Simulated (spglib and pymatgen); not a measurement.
## Yb₄Ga₂₁Ni₁₀: one structure

```
Yb4Ga21Ni10
1.0
   10.39572    -2.03673     0.00000
   10.39572     2.03673     0.00000
   -8.65334     0.00000    12.81250
Yb Ga Ni
4 21 10
Direct
  0.87960   0.87960   0.66710
  0.12040   0.12040   0.33290
  0.23010   0.23010   0.82510
  0.76990   0.76990   0.17490
  0.45940   0.45940   0.63170
  0.54060   0.54060   0.36830
  0.79850   0.79850   0.99750
  0.20150   0.20150   0.00250
  0.70300   0.70300   0.50350
  0.29700   0.29700   0.49650
  0.88310   0.88310   0.44840
  0.11690   0.11690   0.55160
  0.61660   0.61660   0.70380
  0.38340   0.38340   0.29620
  0.75250   0.75250   0.70660
  0.24750   0.24750   0.29340
  0.60320   0.60320   0.99860
  0.39680   0.39680   0.00140
  0.99260   0.99260   0.90720
  0.00740   0.00740   0.09280
  0.93490   0.93490   0.20620
  0.06510   0.06510   0.79380
  0.50000   0.50000   0.50000
  0.37180   0.37180   0.80280
  0.62820   0.62820   0.19720
  0.49840   0.49840   0.81480
  0.50160   0.50160   0.18520
  0.86720   0.86720   0.89670
  0.13280   0.13280   0.10330
  0.74930   0.74930   0.38500
  0.25070   0.25070   0.61500
  0.65210   0.65210   0.88610
  0.34790   0.34790   0.11390
  0.97600   0.97600   0.39410
  0.02400   0.02400   0.60590
```

### Question
What is the symmetry of this crystal? Give space group, standard cell and sites.

### Answer
Monoclinic, point group 2/m, Pearson symbol mS70; the primitive cell holds 35 atoms. Sites, in one of the equivalent choices of origin:

Space group C2/m (No. 12); a = 20.7914 Å, b = 4.0735 Å, c = 15.4609 Å, α = 90.00°, β = 124.03°, γ = 90.00°

```
atom  site  symmetry       x       y       z
----  ----  --------  ------  ------  ------
Yb      4i         m  0.1204  0.0000  0.3329
Yb      4i         m  0.2699  0.5000  0.1749
Ga      4i         m  0.0406  0.5000  0.3683
Ga      4i         m  0.2015  0.0000  0.0025
Ga      4i         m  0.2970  0.0000  0.4965
Ga      4i         m  0.1169  0.0000  0.5516
Ga      4i         m  0.3834  0.0000  0.2962
Ga      4i         m  0.2475  0.0000  0.2934
Ga      4i         m  0.3968  0.0000  0.0014
Ga      4i         m  0.0074  0.0000  0.0928
Ga      4i         m  0.0651  0.0000  0.7938
Ga      2d       2/m  0.0000  0.5000  0.5000
Ga      4i         m  0.1282  0.5000  0.1972
Ni      4i         m  0.0016  0.5000  0.1852
Ni      4i         m  0.1328  0.0000  0.1033
Ni      4i         m  0.2507  0.0000  0.6150
Ni      4i         m  0.3479  0.0000  0.1139
Ni      4i         m  0.0240  0.0000  0.6059
```

Coordinates from mp-1203792 of the Materials Project (computed, not measured). Analysis: spglib and pymatgen, 0.01 Å.
